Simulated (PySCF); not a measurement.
Gas-phase reaction: C2H2 (acetylene) + 5 CH2ClF + HCl = 2 C2H5F + 3 CHCl2F

Computed with PySCF and rigid-rotor harmonic-oscillator thermochemistry at 1 bar. † marks an energy on the PBE0/def2-TZVP geometry and frequencies; other levels use their own. CCSD(T) freezes the core. All species are closed-shell singlets. CCSD(T) isn't extrapolated to the basis-set limit; its ΔH°(298 K) is -233.8 kJ in def2-SVP and -206.8 kJ in def2-TZVPP. The harmonic model lacks anharmonicity and excited electronic states, which grow with temperature; levels with a mode under 35 cm⁻¹ are left out. Internal rotation in C2H5F is treated as a harmonic vibration of one conformer, which makes the entropy rough.

| level | ΔE electronic, kJ | ΔH°(298 K), kJ | ΔS°(298 K), J/K | ΔG°(1000 K), kJ |
|---|---|---|---|---|
| CCSD(T)/def2-SVP† | -254 | -234 | -302 | 67 |
| HF/def2-TZVP† | -175 | -155 | -302 | 146 |
| M06-2X/def2-TZVP† | -242 | -221 | -302 | 80 |
| PBE0/def2-TZVP | -271 | -250 | -302 | 51 |
| LDA/def2-TZVP† | -354 | -333 | -302 | -33 |
ΔH° is lowest at LDA/def2-TZVP† and highest at HF/def2-TZVP†. No reference value is set beside these.
